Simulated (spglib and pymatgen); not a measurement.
Rb in C222₁

Space group C222₁ (No. 20); a = 11.5800 Å, b = 16.9080 Å, c = 25.5523 Å, α = 90.00°, β = 90.00°, γ = 90.00°

```json
[
 {"atom": "Rb", "site": "8c", "symmetry": "1", "x": "0.0006", "y": "0.3930", "z": "0.0741"},
 {"atom": "Rb", "site": "8c", "symmetry": "1", "x": "0.0525", "y": "0.1122", "z": "0.5998"},
 {"atom": "Rb", "site": "4b", "symmetry": ".2.", "x": "0.0000", "y": "0.1066", "z": "0.2500"},
 {"atom": "Rb", "site": "8c", "symmetry": "1", "x": "0.2277", "y": "0.3649", "z": "0.2604"},
 {"atom": "Rb", "site": "8c", "symmetry": "1", "x": "0.1744", "y": "0.1335", "z": "0.0467"},
 {"atom": "Rb", "site": "8c", "symmetry": "1", "x": "0.2539", "y": "0.1473", "z": "0.4110"},
 {"atom": "Rb", "site": "8c", "symmetry": "1", "x": "0.3945", "y": "0.1248", "z": "0.1831"}
]
```

Task: How many optical modes are there at Γ, of which symmetry, and which show in IR and Raman spectra?

Result: Point group 222, 26 atoms in the primitive cell, 78 modes. Γ = 19A + 20B1 + 19B2 + 20B3. Acoustic: B1 + B2 + B3. IR active: 19B1 + 18B2 + 19B3. Raman active: 19A + 19B1 + 18B2 + 19B3. Silent: none. (Labels as in phonopy's character tables, standard setting.)

Structure: Materials Project mp-569688, relaxed with DFT. (spglib and pymatgen; tolerance 0.01 Å.)
